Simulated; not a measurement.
Unnamed-code run on the (111) slab of CaF2 (cut from a parent of space group no. 225; 9 atoms in the cell): self-consistent single point.

Method: PBE (plane waves, PAW; the unnamed code).

The change in words: vacuum of 3 angstrom (first run: 14 Å). Reference geometry:
```yaml
crystal:
  lattice:
    - [3.88011, 0.00000, 0.00000]
    - [1.94005, 3.36027, 0.00000]
    - [0.00000, 0.00000, 21.92019]
  atoms:
    - { symbol: Ca, position: [0.00000, 0.00000, 0.35547] }
    - { symbol: Ca, position: [0.33333, 0.33333, 0.50000] }
    - { symbol: Ca, position: [0.66667, 0.66667, 0.64453] }
    - { symbol: F, position: [0.66667, 0.66667, 0.31934] }
    - { symbol: F, position: [0.33333, 0.33333, 0.39160] }
    - { symbol: F, position: [0.00000, 0.00000, 0.46387] }
    - { symbol: F, position: [0.66667, 0.66667, 0.53613] }
    - { symbol: F, position: [0.33333, 0.33333, 0.60839] }
    - { symbol: F, position: [0.00000, 0.00000, 0.68066] }
```

Reference input (self-consistent single point, DFT, PBE, plane waves, default PAW files): basis.ecutwfc = 420 eV; kpoints.mp_grid.grid = 7 7 1; hamiltonian.xc = pbe; hamiltonian.pseudopotentials = {kind: paw} (the program's default PAW files); scf.occupations.method = fermi_dirac; scf.occupations.width = 0.02 eV. This run's input differs from it in these lines:

Input for the unnamed code:
```diff
@@ -4,13 +4,13 @@
     - [1.94005400, 3.36027100, 0.00000000]
-    - [0.00000000, 0.00000000, 21.92019200]
+    - [0.00000000, 0.00000000, 10.92020400]
   atoms:
-    - { symbol: Ca, position: [0.00000000, 0.00000000, 0.35547100] }
+    - { symbol: Ca, position: [0.00000000, 0.00000000, 0.20988600] }
     - { symbol: Ca, position: [0.33333300, 0.33333300, 0.50000000] }
-    - { symbol: Ca, position: [0.66666700, 0.66666700, 0.64452900] }
-    - { symbol: F, position: [0.66666700, 0.66666700, 0.31934000] }
-    - { symbol: F, position: [0.33333300, 0.33333300, 0.39160200] }
-    - { symbol: F, position: [0.00000000, 0.00000000, 0.46386900] }
-    - { symbol: F, position: [0.66666700, 0.66666700, 0.53613100] }
-    - { symbol: F, position: [0.33333300, 0.33333300, 0.60839300] }
-    - { symbol: F, position: [0.00000000, 0.00000000, 0.68066000] }
+    - { symbol: Ca, position: [0.66666700, 0.66666700, 0.79011400] }
+    - { symbol: F, position: [0.66666700, 0.66666700, 0.13736000] }
+    - { symbol: F, position: [0.33333300, 0.33333300, 0.28241200] }
+    - { symbol: F, position: [0.00000000, 0.00000000, 0.42747400] }
+    - { symbol: F, position: [0.66666700, 0.66666700, 0.57252600] }
+    - { symbol: F, position: [0.33333300, 0.33333300, 0.71757800] }
+    - { symbol: F, position: [0.00000000, 0.00000000, 0.86264000] }
 basis:
```

Output (repeated stretches shortened):

```
SCF iter   1: F=—  HF=-10318.929102 eV  |F-HF|=—  |Δ(HF+E_count)|=         —  Δρ=9.96e-4  dr2=1.76e-3  ethr=1.77e-3  ⟨swp⟩=9.6  Hψ=1833  notcnv=0
all-band conjugate gradients solve this SCF's bands
preconditioner: auto → Resta (q_TF=auto, 2.435 Å⁻¹)
SCF iter   2: F=—  HF=-10318.930793 eV  |F-HF|=—  |Δ(HF+E_count)|=   1.69e-3  Δρ=6.42e-4  dr2=5.35e-4  ethr=2.44e-6  ⟨swp⟩=2.9  Hψ=792  notcnv=0  defer=26
   [... lines left out ...]
SCF iter   4: F=—  HF=-10318.931195 eV  |F-HF|=—  |Δ(HF+E_count)|=   1.80e-4  Δρ=1.03e-4  dr2=1.46e-5  ethr=2.27e-7  ⟨swp⟩=2.0  Hψ=515  notcnv=0  defer=26
SCF iter   5: F=—  HF=-10318.931065 eV  |F-HF|=—  |Δ(HF+E_count)|=   1.30e-4  Δρ=3.27e-5  dr2=1.31e-6  ethr=2.03e-8  ⟨swp⟩=2.0  Hψ=630  notcnv=0  defer=28
SCF iter   6: F=—  HF=-10318.931067 eV  |F-HF|=—  |Δ(HF+E_count)|=   2.12e-6  Δρ=2.02e-5  dr2=3.72e-7  ethr=1.82e-9  ⟨swp⟩=2.0  Hψ=594  notcnv=0  defer=28
SCF iter   7: F=-10318.931067 eV  HF=-10318.931067 eV  |F-HF|=1.44e-9  |Δ(HF+E_count)|=   7.00e-8  Δρ=4.21e-6  dr2=1.67e-8  ethr=1.39e-10  ⟨swp⟩=9.4  Hψ=1766  notcnv=0
SCF 1 converged in 7 iterations: F = -10318.931067 eV  dr2 = 1.67e-8
Free energy (F): -10318.931067 eV
Internal energy: -10318.931067 eV  (E = F + TS)
E sigma→0 (E₀):  -10318.931067 eV
Fermi energy:    5.037193 eV
--- Forces (eV/Å), atoms counted from 1 ---
  atom   1  Ca    -0.00000000    -0.00000000    -0.02884988
  atom   2  Ca     0.00000000     0.00000000     0.00000000
  atom   3  Ca     0.00000000     0.00000000     0.02884988
  atom   4  F      0.00000000     0.00000000    -0.17702440
  atom   5  F     -0.00000000    -0.00000000     0.05238853
  atom   6  F      0.00000000     0.00000000    -0.06564940
  atom   7  F     -0.00000000    -0.00000000     0.06564940
  atom   8  F      0.00000000     0.00000000    -0.05238853
  atom   9  F      0.00000000    -0.00000000     0.17702440
--- Stress (GPa, compression-positive) ---
       -1.909909       0.000000      -0.000000
        0.000000      -1.909909      -0.000000
       -0.000000      -0.000000      -0.240111
  P = ⅓ Tr σ = -1.3533 GPa (-13.533 kbar)
  The stress holds the Pulay correction. Without it, at fixed plane waves, as pw.x and ABINIT print it: P = -1.8490 GPa
```

The run converged in 7 iterations. Against the reference run the free energy falls by 10.1 meV/atom, the largest force goes from 0.113 to 0.177 eV/Å and the gap on the mesh goes from 6.607 to 6.462 eV.

The starting cell has typed, rounded lattice constants, without a prior relaxation at this level. The slab is cut from that crystal, and its faces are unrelaxed. Its lattice was rescaled by up to half a per cent. Spin polarisation is off, though cut faces can carry moments; a gap of a slab can lie between surface states.
